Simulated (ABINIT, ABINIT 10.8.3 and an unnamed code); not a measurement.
**Excitons of BaNaH6Ir (F-43m): kernels and approximations**

Wanted: excitons and ε₂ of BaNaH6Ir (F-43m), with cost.

Main program and level: ABINIT 10.8.3 and the unnamed code; LDA and many-body steps on it, plane waves.

Most raw output is cut from this account.

## 1. The structure

It takes space group F-43m (No. 216, cubic). The conventional cell has a = 7.845 Å, b = 7.845 Å, c = 7.845 Å, α = 90.00°, β = 90.00°, γ = 90.00°. Na has 12 H at 2.79 Å nearest. Nearest to Ba lie 12 H at 2.79 Å. Nearest to H lie 1 Ir at 1.69 Å and 4 H at 2.39 Å and 2 Ba at 2.79 Å and 2 Na at 2.79 Å. Nearest to Ir lie 6 H at 1.69 Å. Farther neighbours are not listed.

The cell and positions are those that the Materials Project relaxed with its own functionals (PBE, PBE+U or r2SCAN), kept fixed. Spin-orbit coupling is left out unless a step names it.

## 2. Empty states on the mesh, 2×2×2 mesh, 88 bands

This step: ABINIT 10.8.3; DFT, LDA, plane waves, norm-conserving pseudopotentials.

The sums over transitions need many empty states on a uniform mesh; this step solves for them.

run.abi

```
acell 3*1.0 Angstrom
rprim 
  -0.000000000000 3.922549000000 3.922549000000
  3.922549000000 -0.000000000000 3.922549000000
  3.922549000000 3.922549000000 -0.000000000000
ntypat 4
znucl 11 56 1 77
natom 9
typat 1 2 3 3 3 3 3 3 4
xred 
  0.250000000000 0.250000000000 0.250000000000
  0.750000000000 0.750000000000 0.750000000000
  0.784973000000 0.215027000000 0.215027000000
  0.215027000000 0.784973000000 0.215027000000
  0.784973000000 0.784973000000 0.215027000000
  0.215027000000 0.784973000000 0.784973000000
  0.784973000000 0.215027000000 0.784973000000
  0.215027000000 0.215027000000 0.784973000000
  -0.000000000000 -0.000000000000 -0.000000000000
pp_dirpath "pseudos"
pseudos "Na.upf, Ba.upf, H.upf, Ir.upf"
ecut 38
ngkpt 2 2 2
nshiftk 1
shiftk 0 0 0
kptopt 1
chksymbreak 0
iscf -2
irdden 1
istwfk *1
nband 88
nbdbuf 8
tolwfr 1e-09
nstep 60
prtvol 0
indata_prefix "in"
outdata_prefix "out"
tmpdata_prefix "tmp"
```

Command:

```bash
> OMP_NUM_THREADS=1 mpirun -n 4 abinit run.abi > log
```

Numbers from this step:

| Quantity | Value |
| --- | --- |
| gap | 2.990 eV |
| k of the valence top | 0, 0, 0 |
| k of the conduction bottom | 0.5, 0.5, 0 |
| least direct gap | 3.020 eV |
| k points computed | 3 |
| lowest point of the top converged band, above the valence top | 32.06 eV |

On this mesh the gap is 2.990 eV.

The density comes from a self-consistent run that is not shown.

## 3. Screening, 2×2×2 mesh, 80 bands, screening to 98 eV

The RPA dielectric matrix is built and inverted for each q.

This step: RPA screening on LDA, plane waves, norm-conserving pseudopotentials.

Edit run.abi of step 2 so:

```diff
@@ -27,10 +27,11 @@
 chksymbreak 0
-iscf -2
-irdden 1
 istwfk *1
-nband 88
-nbdbuf 8
-tolwfr 1e-09
-nstep 60
-prtvol 0
+occopt 1
+irdwfk 1
+optdriver 3
+nband 80
+ecuteps 3.6
+inclvkb 2
+awtr 1
+symchi 1
 indata_prefix "in"
```

This step gave:

```
ε∞ with local fields, on this mesh, along the program's q direction : 4.093
the same without local fields                                       : 5.015
plasma frequency                                                    : 21.90 eV
plane waves in the screening matrix                                 : 283
```

Local fields lower ε∞ by 18 %. On a Γ-centred mesh this coarse the value itself is usually too large, while a short band sum pulls it down.

## 4. Self-energy, 2×2×2 mesh, 80 bands, screening to 98 eV

The self-energy is evaluated for the states that the input lists, and the levels follow from it, in one-shot runs by the linearised quasiparticle equation.

This step: G0W0 on LDA, plane waves, norm-conserving pseudopotentials.

Edit run.abi of step 3 so:

```diff
@@ -30,8 +30,17 @@
 irdwfk 1
-optdriver 3
+optdriver 4
 nband 80
+gwcalctyp 0
+ecutsigx 38
+symsigma 1
+nkptgw 2
+kptgw 
+  0.0000000000 0.0000000000 0.0000000000
+  0.5000000000 0.5000000000 0.0000000000
+bdgw 
+  19 24
+  20 23
 ecuteps 3.6
-inclvkb 2
-awtr 1
-symchi 1
+irdscr 1
+ppmodel 1
 indata_prefix "in"
```

Numbers from this step:

- G0W0 gap on the points computed: 4.14 eV
- starting gap on the mesh: 2.990 eV
- k of the valence top: 0, 0, 0
- k of the conduction bottom: 0.5, 0.5, 0
- least direct G0W0 gap on the computed points: 4.189 eV

The gap on the mesh goes from 2.99 eV to 4.14 eV, a correction of +1.15 eV.

The gap opens by 1.150 eV; the next steps shift the empty bands rigidly by 1.150 eV.

## 5. Excitons

Optical absorption needs the electron-hole interaction, solved here in a basis of vertical transitions on the mesh.

This step: Bethe-Salpeter equation on LDA with a scissors shift, plane waves, norm-conserving pseudopotentials.

Edit run.abi of step 4 so:

```diff
@@ -30,17 +30,17 @@
 irdwfk 1
-optdriver 4
-nband 80
-gwcalctyp 0
-ecutsigx 38
-symsigma 1
-nkptgw 2
-kptgw 
-  0.0000000000 0.0000000000 0.0000000000
-  0.5000000000 0.5000000000 0.0000000000
-bdgw 
-  19 24
-  20 23
+optdriver 99
+bs_calctype 1
+mbpt_sciss 1.150 eV
+bs_loband 13
+nband 28
+bs_exchange_term 1
+bs_coulomb_term 11
+bs_coupling 0
+bs_algorithm 1
+bs_freq_mesh 0 10 0.1 eV
+zcut 0.15 eV
 ecuteps 3.6
+ecutwfn 19
+inclvkb 2
 irdscr 1
-ppmodel 1
 indata_prefix "in"
```

Numbers from this step:

* direct gap of the transition levels: 4.170 eV
* transitions in the window: 504
* first strong exciton (over a fiftieth of the strongest listed): 3.586 eV
* lowest state: 3.002 eV
* binding of the lowest state below the direct gap: 1.169 eV
* Coulomb term of one mesh cell: 1.011 eV

The binding is 1.2 times the screened Coulomb term of one mesh cell (1.01 eV), so it is not shown settled.

The lowest state lies at 3.002 eV, 1.169 eV under the direct gap.

Lines within 3 meV are set at the lowest of them, and the highest group, which the list may cut short, is left out. Lines of the exciton spectrum (strongest = 100):

```csv
position (eV),lines merged,"oscillator strength, relative"
3.002,1,0.0
3.121,2,0.1
3.302,1,0.1
3.309,1,0.1
3.350,1,0.1
3.586,2,20
3.631,1,6.4
3.861,1,0.9
3.873,2,27
3.938,1,89
3.945,1,100
3.948,1,85
```

Mean over the three Cartesian directions of q; broadening 0.15 eV; transition window only. Limits: finite bands, cutoff and mesh; no spin polarisation; d states lean on the start; no spin-orbit coupling; coarse k mesh; exciton not shown settled in the k mesh. ε₂ against photon energy; read off at these points:

| photon energy (eV) | BSE | no electron-hole interaction | Kohn-Sham, no shift |
| --- | --- | --- | --- |
| 0.00 | 0 | 0 | 0 |
| 0.30 | 0.009 | 0.0055 | 0.0105 |
| 0.50 | 0.0152 | 0.0093 | 0.0178 |
| 0.80 | 0.0252 | 0.0152 | 0.0297 |
| 1.10 | 0.0365 | 0.0216 | 0.0434 |
| 1.40 | 0.0499 | 0.0287 | 0.0601 |
| 1.60 | 0.0605 | 0.0341 | 0.0739 |
| 1.90 | 0.0804 | 0.0434 | 0.101 |
| 2.20 | 0.108 | 0.0547 | 0.142 |
| 2.40 | 0.133 | 0.0639 | 0.184 |
| 2.70 | 0.191 | 0.0814 | 0.299 |
| 3.00 | 0.304 | 0.106 | 0.630 |
| 3.20 | 0.463 | 0.128 | 1.36 |
| 3.50 | 1.28 | 0.18 | 4.52 |
| 3.80 | 4.04 | 0.280 | 2.40 |
| 3.90 | 6.45 | 0.337 | 1.53 |
| 4.10 | 3.43 | 0.548 | 1.00 |
| 4.30 | 1.46 | 1.09 | 1.10 |
| 4.60 | 1.30 | 3.53 | 2.25 |
| 4.90 | 2.49 | 3.18 | 4.86 |
| 5.10 | 5.79 | 1.31 | 4.33 |
| 5.40 | 5.87 | 1.03 | 13.8 |
| 5.70 | 16.2 | 1.85 | 7.73 |
| 5.90 | 8.49 | 4.68 | 9.32 |
| 6.20 | 7.92 | 3.98 | 10.4 |
| 6.50 | 6.44 | 12.0 | 8.85 |
| 6.80 | 5.90 | 7.63 | 3.11 |
| 7.00 | 4.97 | 9.73 | 2.19 |
| 7.30 | 2.03 | 9.82 | 1.83 |
| 7.60 | 1.73 | 9.10 | 1.91 |
| 7.80 | 1.79 | 6.12 | 3.41 |
| 8.10 | 1.70 | 2.26 | 2.32 |
| 8.40 | 2.89 | 1.78 | 1.19 |
| 8.60 | 1.97 | 2.07 | 1.14 |
| 8.90 | 2.00 | 2.97 | 1.97 |
| 9.20 | 2.45 | 2.26 | 0.872 |
| 9.50 | 1.04 | 1.32 | 1.93 |
| 9.70 | 1.50 | 1.06 | 1.17 |
| 10.00 | 1.24 | 2.14 | 0.752 |

## 6. Triplet (no exchange term)

Edit run.abi of step 5 so:

```diff
@@ -33,5 +33,5 @@
 mbpt_sciss 1.150 eV
-bs_loband 13
-nband 28
-bs_exchange_term 1
+bs_loband 16
+nband 27
+bs_exchange_term 0
 bs_coulomb_term 11
@@ -39,3 +39,3 @@
 bs_algorithm 1
-bs_freq_mesh 0 10 0.1 eV
+bs_freq_mesh 0 8 0.05 eV
 zcut 0.15 eV
```

The lowest triplet lies at 2.979 eV; without spin-orbit coupling triplets are dark, so no spectrum is read.

## 7. Beyond Tamm-Dancoff

Edit run.abi of step 6 so:

```diff
@@ -35,5 +35,5 @@
 nband 27
-bs_exchange_term 0
+bs_exchange_term 1
 bs_coulomb_term 11
-bs_coupling 0
+bs_coupling 1
 bs_algorithm 1
```

This step gave:

```yaml
direct_gap_of_the_transition_levels: 4.170 eV
transitions_in_the_window: 288
lowest_state: 3 eV
binding_of_the_lowest_state_below_the_direct_gap: 1.170 eV
coulomb_term_of_one_mesh_cell: 1.011 eV
```

The binding is 1.2 times the screened Coulomb term of one mesh cell (1.01 eV), so it is not shown settled.

The lowest state lies at 3.000 eV, 1.170 eV under the direct gap.

Mean over the three Cartesian directions of q; broadening 0.15 eV; transition window only. Limits: finite bands, cutoff and mesh; no spin polarisation; d states lean on the start; no spin-orbit coupling; coarse k mesh; exciton not shown settled in the k mesh. ε₂ against photon energy; read off at these points:

```
photon energy (eV)      BSE  no electron-hole interaction  Kohn-Sham, no shift
              0.00        0                             0                    0
              0.20  0.00547                        0.0035               0.0068
              0.40    0.011                        0.0071               0.0138
              0.60   0.0168                        0.0108               0.0211
              0.80   0.0229                        0.0147                0.029
              1.00   0.0296                        0.0187               0.0377
              1.20   0.0371                        0.0231               0.0475
              1.40   0.0455                        0.0279               0.0588
              1.60   0.0552                        0.0331               0.0724
              1.80   0.0668                        0.0389               0.0892
              2.00    0.081                        0.0456                0.111
              2.20   0.0989                        0.0533                0.140
              2.40    0.122                        0.0623                0.181
              2.60    0.155                        0.0732                0.247
              2.80    0.203                        0.0866                0.365
              3.00    0.282                         0.104                0.627
              3.20    0.432                         0.126                 1.36
              3.40    0.795                         0.157                 2.86
              3.60     1.74                         0.203                 6.09
              3.80     3.79                         0.277                 2.39
              3.95     6.30                         0.372                 1.30
              4.00     5.48                         0.417                 1.15
              4.20     1.89                         0.744                0.986
              4.40     1.13                          1.72                 1.26
              4.60     1.21                          3.53                 2.24
              4.80     1.74                          5.46                 5.43
              5.00     3.42                          1.87                 3.94
              5.20     5.94                          1.06                 5.95
              5.40     5.43                          1.03                 13.8
              5.60     11.9                          1.39                 8.32
              5.70     14.9                          1.84                 7.72
              5.80     11.9                          2.84                 9.41
              6.00     6.74                          5.44                 8.94
              6.20     7.61                          3.97                 10.4
              6.25     7.14                          4.32                 10.6
              6.40     6.33                          7.44                 9.08
              6.55     5.90                          13.8                 8.18
              6.60     5.56                          13.7                 7.29
              6.80     5.49                          7.62                 3.07
              7.00     4.61                          9.72                 2.14
              7.20     2.39                          9.11                 1.70
              7.40     1.79                          10.6                 1.93
              7.60     1.57                          9.07                 1.66
              7.80     1.58                          6.09                 2.67
```

## 8. Dielectric constant by perturbation theory

This step: unnamed code; DFT, LDA, linear response to an electric field, plane waves, PAW.

The response to a uniform field gives ε∞, a yardstick for the screening that GW builds on its mesh.

input.yaml

```yaml
crystal:
  lattice:
    - [0.0, 3.922549, 3.922549]
    - [3.922549, 0.0, 3.922549]
    - [3.922549, 3.922549, 0.0]
  atoms:
    - { symbol: Na, position: [0.25, 0.25, 0.25] }
    - { symbol: Ba, position: [0.75, 0.75, 0.75] }
    - { symbol: H, position: [0.784973, 0.215027, 0.215027] }
    - { symbol: H, position: [0.215027, 0.784973, 0.215027] }
    - { symbol: H, position: [0.784973, 0.784973, 0.215027] }
    - { symbol: H, position: [0.215027, 0.784973, 0.784973] }
    - { symbol: H, position: [0.784973, 0.215027, 0.784973] }
    - { symbol: H, position: [0.215027, 0.215027, 0.784973] }
    - { symbol: Ir, position: [0.0, 0.0, 0.0] }
kpoints:
  mp_grid: { grid: [6, 6, 6] }
hamiltonian:
  xc: lda
scf:
  occupations: { method: fixed }
dielectric: {}
```

Command:

```bash
> dft run input.yaml --threads 4 --pin off --max-ram 5529MiB --backend cpu --events-out ev --progress --plain --runs-dir out
```

It took 16 s on 4 threads; peak memory 0.92 GiB.

The field response gives a mean ε∞ of 3.84, which the model screening below takes as its input.

## 9. Model screening

This step: ABINIT 10.8.3; Bethe-Salpeter equation on LDA with a scissors shift, plane waves, norm-conserving pseudopotentials.

Edit run.abi of step 7 so:

```diff
@@ -33,9 +33,9 @@
 mbpt_sciss 1.150 eV
-bs_loband 16
-nband 27
+bs_loband 13
+nband 28
 bs_exchange_term 1
-bs_coulomb_term 11
-bs_coupling 1
-bs_algorithm 1
-bs_freq_mesh 0 8 0.05 eV
+bs_coulomb_term 21
+bs_coupling 0
+bs_algorithm 2
+bs_freq_mesh 0 10 0.1 eV
 zcut 0.15 eV
@@ -44,3 +44,6 @@
 inclvkb 2
-irdscr 1
+mdf_epsinf 3.84
+irdden 1
+bs_haydock_niter 300
+bs_haydock_tol -0.02 0
 indata_prefix "in"
```

Command:

```bash
> OMP_NUM_THREADS=1 mpirun -n 4 abinit run.abi > log
```

Numbers from this step:

* direct gap of the transition levels: 4.170 eV
* transitions in the window: 504
* Coulomb term of one mesh cell: 1.079 eV

## 10. Empty states on the mesh, 4×4×4 mesh, 42 bands

This step: DFT, LDA, plane waves, norm-conserving pseudopotentials.

Edit run.abi of step 9 so:

```diff
@@ -22,28 +22,15 @@
 ecut 38
-ngkpt 2 2 2
+ngkpt 4 4 4
 nshiftk 1
-shiftk 0 0 0
-kptopt 1
+shiftk 0.11 0.21 0.31
+kptopt 3
 chksymbreak 0
+iscf -2
+irdden 1
 istwfk *1
-occopt 1
-irdwfk 1
-optdriver 99
-bs_calctype 1
-mbpt_sciss 1.150 eV
-bs_loband 13
-nband 28
-bs_exchange_term 1
-bs_coulomb_term 21
-bs_coupling 0
-bs_algorithm 2
-bs_freq_mesh 0 10 0.1 eV
-zcut 0.15 eV
-ecuteps 3.6
-ecutwfn 19
-inclvkb 2
-mdf_epsinf 3.84
-irdden 1
-bs_haydock_niter 300
-bs_haydock_tol -0.02 0
+nband 42
+nbdbuf 4
+tolwfr 1e-09
+nstep 60
+prtvol 0
 indata_prefix "in"
```

This step gave:

* gap: 3.041 eV
* k of the valence top: 0.0275, 0.0525, 0.0775
* k of the conduction bottom: -0.4725, -0.4475, 0.0775
* least direct gap: 3.068 eV
* k points computed: 64
* lowest point of the top converged band, above the valence top: 12.94 eV

On this mesh the gap is 3.041 eV.

## 11. Denser, shifted k mesh (4×4×4)

This step: Bethe-Salpeter equation on LDA with a scissors shift, plane waves, norm-conserving pseudopotentials.

Edit run.abi of step 10 so:

```diff
@@ -27,10 +27,23 @@
 chksymbreak 0
-iscf -2
+istwfk *1
+occopt 1
+irdwfk 1
+optdriver 99
+bs_calctype 1
+mbpt_sciss 1.150 eV
+bs_loband 13
+nband 30
+bs_exchange_term 1
+bs_coulomb_term 21
+bs_coupling 0
+bs_algorithm 2
+bs_freq_mesh 0 10 0.1 eV
+zcut 0.15 eV
+ecuteps 3
+ecutwfn 19
+inclvkb 2
+mdf_epsinf 3.84
 irdden 1
-istwfk *1
-nband 42
-nbdbuf 4
-tolwfr 1e-09
-nstep 60
-prtvol 0
+bs_haydock_niter 300
+bs_haydock_tol -0.02 0
 indata_prefix "in"
```

Numbers from this step:

```
direct gap of the transition levels : 4.218 eV
transitions in the window           : 5184
Coulomb term of one mesh cell       : 0.5393 eV
```

## 12. Empty states on the mesh, 4×4×4 mesh, 42 bands

This step: DFT, LDA, plane waves, norm-conserving pseudopotentials.

Edit run.abi of step 11 so:

```diff
@@ -27,23 +27,10 @@
 chksymbreak 0
+iscf -2
+irdden 1
 istwfk *1
-occopt 1
-irdwfk 1
-optdriver 99
-bs_calctype 1
-mbpt_sciss 1.150 eV
-bs_loband 13
-nband 30
-bs_exchange_term 1
-bs_coulomb_term 21
-bs_coupling 0
-bs_algorithm 2
-bs_freq_mesh 0 10 0.1 eV
-zcut 0.15 eV
-ecuteps 3
-ecutwfn 19
-inclvkb 2
-mdf_epsinf 3.84
-irdden 1
-bs_haydock_niter 300
-bs_haydock_tol -0.02 0
+nband 42
+nbdbuf 4
+tolwfr 1e-09
+nstep 60
+prtvol 0
 indata_prefix "in"
```

This step gave:

```yaml
gap: 3.041 eV
k_of_the_valence_top: 0.0275, 0.0525, 0.0775
k_of_the_conduction_bottom: -0.4725, -0.4475, 0.0775
least_direct_gap: 3.068 eV
k_points_computed: 64
lowest_point_of_the_top_converged_band_above_the_valence_top: 12.94 eV
```

On this mesh the gap is 3.041 eV.

(Continued in part 2 of 2.)

[Paths, hosts, dates, memory and timing lines, banners, echoed tables and standing remarks are left out of the program output.]

[Logs are printed without paths, hosts, clocks, repeated set-up lines and the standing remarks that a program may print on its own settings, such as how far it seeks lower states.]

[Runs of the session that timed out or met a known fault of the program may be left out.]

[Hosts, paths, dates, database ids (printed as entryN), source tags and the programs' standing remarks are cut or masked in the printed files.]

[G0W0 gaps are taken among the corrected bands and points alone; a level outside them can change the order at an edge.]

[Where the unnamed code stands beside ABINIT at settings called matched, ABINIT's density can come from a denser mesh and the files from another edition; pairs whose starting gaps differed by over 0.03 eV were left out, so agreement reads better than it is.]
